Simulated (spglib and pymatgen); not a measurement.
## Rb: a form to analyse

An unreduced description of a crystal follows.

```
Rb
1.0
   -2.54439    -4.40701     0.00000
    2.54439     4.40701   -16.88373
    2.54439    -4.40701    16.88373
Rb
4
Cartesian
  1.65749  -5.72977  15.04881
  1.65744  -2.79180   6.60694
  1.65747   0.14622  -6.05586
 -0.88692  -4.26079   2.38601
```

Task: Reduce this cell to its standard setting and name the space group.

Result: Hexagonal, point group 6/mmm, Pearson symbol hP4; the primitive cell holds 4 atoms. Sites, in one of the equivalent choices of origin:

Space group P6₃/mmc (No. 194); a = 5.0888 Å, b = 5.0888 Å, c = 16.8837 Å, α = 90.00°, β = 90.00°, γ = 120.00°

```tsv
atom	site	symmetry	x	y	z
Rb	2a	-3m.	0.0000	0.0000	0.0000
Rb	2d	-6m2	0.6667	0.3333	0.2500
```

Coordinates from mp-604321 of the Materials Project (computed, not measured). Worked out with spglib and pymatgen to 0.01 Å.
